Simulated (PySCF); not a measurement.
CH₆AsBO₂, SMILES COB(O)[AsH2].

Coordinates come from a r2SCAN-D4/def2-SVP optimisation. The structure was generated by enumeration, and PubChem lists no compound with its InChIKey, so it may never have been made. The values are those of a single conformer.

Level of theory: PySCF with TDA-PBE/def2-SVPD.

Vertical excitations. Gas-phase values at a fixed geometry.

| state | energy (eV) | λ (nm) | f | main pairs |
|---|---|---|---|---|
| S1 | 5.30 | 234 | 0.025 | HOMO→LUMO 94 % |
| S2 | 6.17 | 201 | 0.094 | HOMO→LUMO+1 84 % |
| S3 | 6.27 | 198 | 0.022 | HOMO→LUMO+2 88 % |
| S4 | 6.45 | 192 | 0.015 | HOMO−1→LUMO 90 % |
| S5 | 6.54 | 190 | 0.002 | HOMO→LUMO+3 96 % |
| S6 | 6.76 | 183 | 0.036 | HOMO−2→LUMO 68 %, HOMO→LUMO+4 20 % |
| S7 | 6.86 | 181 | 0.140 | HOMO→LUMO+4 57 %, HOMO−2→LUMO 22 % |
| S8 | 7.12 | 174 | 0.012 | HOMO−3→LUMO 57 %, HOMO−1→LUMO+2 21 %, HOMO−1→LUMO+1 12 % |
| S9 | 7.13 | 174 | 0.056 | HOMO→LUMO+5 61 %, HOMO−3→LUMO 12 % |
| S10 | 7.18 | 173 | 0.011 | HOMO−1→LUMO+2 58 %, HOMO−3→LUMO 19 % |
| T1 | 4.93 | 252 | 0 | HOMO→LUMO 90 % |
| T2 | 5.43 | 228 | 0 | HOMO→LUMO+1 89 % |
| T3 | 5.48 | 226 | 0 | HOMO→LUMO+2 96 % |
| T4 | 6.20 | 200 | 0 | HOMO−1→LUMO 85 % |
Triplets are in the Tamm–Dancoff approximation.
